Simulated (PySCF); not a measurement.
Gas-phase reaction: 2 SiH₂(NH₂)₂ = N₂H₂ + 2 SiH₃ + 2 NH₂

Energies from PySCF, thermal terms from the rigid-rotor harmonic-oscillator model, ideal gas at 1 bar. † marks an energy on the PBE0/def2-TZVP geometry and frequencies. CCSD(T) freezes the core. Open shells (unrestricted): SiH₃ (multiplicity 2), NH₂ (multiplicity 2); the rest are closed-shell singlets. SiH₂(NH₂)₂: computed as isolated molecules; such fragments, hydroxides, amides, oligomers or adducts are transient or little studied in the gas. CCSD(T) isn't extrapolated to the basis-set limit.

ωB97M-V/def2-TZVP† gives ΔH°(298 K) = 1273 kJ.

Q: What do PBE0/def2-QZVP†, PBE0/def2-SVP†, CCSD(T)/def2-TZVPP† give?

A: PBE0/def2-QZVP†: 1228 kJ; PBE0/def2-SVP†: 1188 kJ; CCSD(T)/def2-TZVPP†: 1224 kJ. For scale, ΔH°(298 K) is 1273 kJ at this level, 1257 kJ at ωB97X-V/def2-TZVP†, and runs from 936 to 1426 kJ over the 20 levels computed.
